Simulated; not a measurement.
# LaCuTe2: complex band structure, part 2 of 2

Wanted: the relaxed cell of LaCuTe2, its band edges and its decay constants. It is built by putting Te for O, Cu for Ag in the LaAgO2 structure of space group P6_3/mmc, with the volume rescaled by atomic radii. The parent structure comes from the Materials Project.

r2SCAN DFT, plane waves, PAW files (the session's first sound run).

So far, gap on path (eV): step 3 (band edges, r2SCAN) 1.57; step 5 (LDA, cutoff 420 eV) 1.23.

The structure was built from a prototype and need not be the compound's stable phase.

## 6. Complex bands at another level, cutoff 420 eV

This step: LDA DFT, plane waves, PAW files; complex bands by layer matching along the plane's normal.

The complex bands at that level, over its own gap, at (0, 0) and (0, -0.5).

Contents of input.yaml:

```yaml
crystal:
  lattice:
    - [4.814559436, 0.0, 0.0]
    - [2.407279718, 4.16953078, 0.0]
    - [0.0, 0.0, 16.341813224]
  atoms:
    - { symbol: La, position: [0.0, 0.0, 0.0] }
    - { symbol: La, position: [0.0, 0.0, 0.5] }
    - { symbol: Cu, position: [0.6666666667, 0.6666666667, 0.25] }
    - { symbol: Cu, position: [0.3333333333, 0.3333333333, 0.75] }
    - { symbol: Te, position: [0.6666666667, 0.6666666667, 0.1022838273] }
    - { symbol: Te, position: [0.6666666667, 0.6666666667, 0.3977161727] }
    - { symbol: Te, position: [0.3333333333, 0.3333333333, 0.6022838273] }
    - { symbol: Te, position: [0.3333333333, 0.3333333333, 0.8977161727] }
kpoints:
  mp_grid: { grid: [6, 6, 2] }
scf:
  occupations: { method: fixed }
hamiltonian:
  xc: lda
output:
  eigenvalues: true
  transmission:
    leads: [[0, 0]]
    kpoints: [[0.0, 0.0], [0.0, -0.5]]
    e_range: [-1.0, 2.23]
    de: 0.08
```

Started as:

```sh
$ dft run input.yaml --threads 2 --pin off --max-ram 4096MiB --backend cpu --events-out ev --progress --plain --runs-dir out
```

Elapsed: 35 s, on 2 threads of Intel Xeon Platinum 8375C at 2.90GHz (Ice Lake), shared host; peak memory 0.9 GiB; 53 s of CPU time.

Numbers from this step:

* level to which the leads are filled: 0.6141 eV from the Fermi level
* decay constant at the filling level, zone centre: 0.1872 Å⁻¹
* decay constant at the filling level, slowest listed point: 0.1872 Å⁻¹

K parallel (0, 0); values up to 1.103 1/Å, a degenerate pair printed once or twice; energies at which all values exceed this have no row. The Im kz of the slowest decaying states by energy, zero at the highest filled level on the SCF mesh:

```tsv
energy (eV)	decay 1 (Å⁻¹)	decay 2 (Å⁻¹)	decay 3 (Å⁻¹)	decay 4 (Å⁻¹)
-1.00	0.0553	0.111	0.583	0.785
-0.84	0.0825	0.135	0.617	0.887
-0.68	0.0712	0.152	0.638	0.937
-0.52	0.165	0.652	0.968	-
-0.36	0.175	0.661	0.991	-
-0.20	0.182	0.667	1.01	-
-0.04	0.187	0.670	1.02	-
0.12	0.129	0.190	0.671	1.04
0.28	0.191	0.191	0.670	1.05
0.44	0.190	0.232	0.667	1.06
0.60	0.187	0.262	0.663	1.04
0.76	0.182	0.286	0.657	1.02
0.92	0.176	0.305	0.651	0.992
1.08	0.166	0.321	0.643	0.963
1.24	0.152	0.334	0.634	0.930
1.40	0.133	0.345	0.623	0.888
1.56	0.103	0.355	0.613	0.830
1.72	0.362	0.608	0.716	0.893
1.88	0.0768	0.358	0.563	0.622
2.04	0.197	0.552	0.799	0.821
2.20	0.233	0.267	0.512	0.736
```

K parallel (0, -0.5); values up to 1.103 1/Å, a degenerate pair printed once or twice; energies at which all values exceed this have no row. Table of Im kz of the slowest decaying states by energy, zero at the highest filled level on the SCF mesh:

```tsv
energy (eV)	decay 1 (Å⁻¹)	decay 2 (Å⁻¹)	decay 3 (Å⁻¹)	decay 4 (Å⁻¹)
-1.00	0.0300	0.123	0.541	0.949
-0.76	0.402	0.589	0.977	-
-0.52	0.0733	0.384	0.664	-
-0.28	0.133	0.154	0.396	0.704
-0.12	0.178	0.216	0.402	0.726
-0.04	0.186	0.245	0.404	0.737
0.12	0.197	0.290	0.408	0.758
0.36	0.203	0.339	0.408	0.793
0.60	0.196	0.375	0.404	0.838
0.84	0.173	0.395	0.403	0.887
1.08	0.121	0.378	0.428	0.806
1.32	0.351	0.453	0.734	1.00
1.48	0.322	0.476	0.695	1.02
1.72	0.0525	0.237	0.582	0.652
1.96	0.267	0.391	0.417	0.661
2.20	0.0544	0.137	0.384	0.700
```

At the listed wavevectors the last open channel is at -0.04 eV and the next at +1.24 eV on the grid. At +0.60 eV, the grid energy nearest the filling level (the middle of the gap on the SCF mesh), the slowest state at the listed wavevectors decays with κ = 0.187 Å⁻¹, its amplitude falling by e over 5.3 Å; the first such run, plane (001), gave 0.211 Å⁻¹ over as many of its listed wavevectors.

## 7. A repeat with changed settings

This step: r2SCAN DFT, plane waves, PAW files; complex bands by layer matching along the plane's normal; changed: magnetization = {"spin_polarized": true}, kpoints.mp_grid.shift = [0.5, 0.5, 0.5], kpoints.mp_grid.grid = [8, 8, 2].

This run repeats an earlier one, its twin (the complex run, plane (001)), with four settings changed (starting moments or atoms, kpoints.mp_grid.grid, kpoints.mp_grid.shift, magnetization.spin_polarized; files written aside). It is meant to test how the run responds to these settings. Where the input is shown as a difference, that is against the step before, not the twin.

Contents of input.yaml:

```yaml
crystal:
  lattice:
    - [4.814559436, 0.0, 0.0]
    - [2.407279718, 4.16953078, 0.0]
    - [0.0, 0.0, 16.341813224]
  atoms:
    - { symbol: La, position: [0.0, 0.0, 0.0], spin: 1.0 }
    - { symbol: La, position: [0.0, 0.0, 0.5], spin: 1.0 }
    - { symbol: Cu, position: [0.6666666667, 0.6666666667, 0.25], spin: 3.0 }
    - { symbol: Cu, position: [0.3333333333, 0.3333333333, 0.75], spin: 3.0 }
    - { symbol: Te, position: [0.6666666667, 0.6666666667, 0.1022838273], spin: 1.0 }
    - { symbol: Te, position: [0.6666666667, 0.6666666667, 0.3977161727], spin: 3.0 }
    - { symbol: Te, position: [0.3333333333, 0.3333333333, 0.6022838273], spin: 2.0 }
    - { symbol: Te, position: [0.3333333333, 0.3333333333, 0.8977161727], spin: 1.0 }
kpoints:
  mp_grid: { grid: [8, 8, 2], shift: [0.5, 0.5, 0.5] }
scf:
  occupations: { method: fixed }
hamiltonian:
  xc: r2scan
output:
  eigenvalues: true
  transmission:
    leads: [[0, 0]]
    kpoints: [[0.0, 0.0], [0.0, -0.5], [0.5, 0.0]]
    e_range: [-1.0, 2.57]
    de: 0.09
magnetization:
  spin_polarized: true
```

Elapsed: 0.19 s, on 2 threads; peak memory 0.12 GiB.

The run ended with an error.

The program's message: “Error: inconsistent input (scf.occupations.method, magnetization): a σ = 0 step fill (method: fixed, or a smearing width below the step floor) with no hard lock on the total moment puts the same N_el/ …”

## 8. Results

```
band gap                                         : 1.57 eV
least decay constant at mid-gap, normal to (001) : 0.211 Å⁻¹
least decay constant, LDA                        : 0.187 Å⁻¹
```

**Reading.** With r2SCAN, the slowest decay at the wavevectors tried is κ = 0.211 Å⁻¹, normal to (001). Through such a film the transmission near mid-gap falls as exp(−2κd), a factor of ten every 5.5 Å. A free electron under a barrier of half the gap would need a mass of 0.22 mₑ to decay at this rate. With LDA the gap goes from 1.57 to 1.23 eV and the decay constant, over the first 2 listed wavevectors, from 0.211 to 0.187 Å⁻¹. The compound is made up by substitution; its stability against other phases and against distortions of the cell's symmetry was not tested. r2SCAN still narrows gaps, if less than LDA and GGA do, while spin-orbit coupling, left out here, narrows them in compounds of heavy elements, so the error in κ can go either way.

[Logs are printed without paths, hosts, clocks, repeated set-up lines and the standing remarks that a program may print on its own settings, such as how far it seeks lower states.]

[Hosts, paths, dates, database ids (printed as entryN), source tags and the programs' standing remarks are cut or masked in the printed files.]

[New means built here by substitution; the compound itself may be known and measured.]
